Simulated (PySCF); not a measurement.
Gas-phase reaction: TiO2 + 2 H2O + TiCl4 = 2 TiCl2(OH)2

Computed with PySCF and rigid-rotor harmonic-oscillator thermochemistry at 1 bar. † marks an energy on the PBE0/def2-TZVP geometry and frequencies; other levels use their own. All species are closed-shell singlets. TiCl2(OH)2: computed as isolated molecules; such fragments, hydroxides, amides, oligomers or adducts are transient or little studied in the gas.

BLYP/def2-TZVP† gives ΔH°(298 K) = -499 kJ.

What do PBE0/def2-TZVP, ωB97X-V/def2-TZVP†, r2SCAN/def2-TZVP† give?

PBE0/def2-TZVP: -550 kJ; ωB97X-V/def2-TZVP†: -570 kJ; r2SCAN/def2-TZVP†: -554 kJ. For scale, ΔH°(298 K) is -499 kJ at this level, -568 kJ at ωB97M-V/def2-TZVP†, and runs from -802 to -435 kJ over the 19 levels computed.
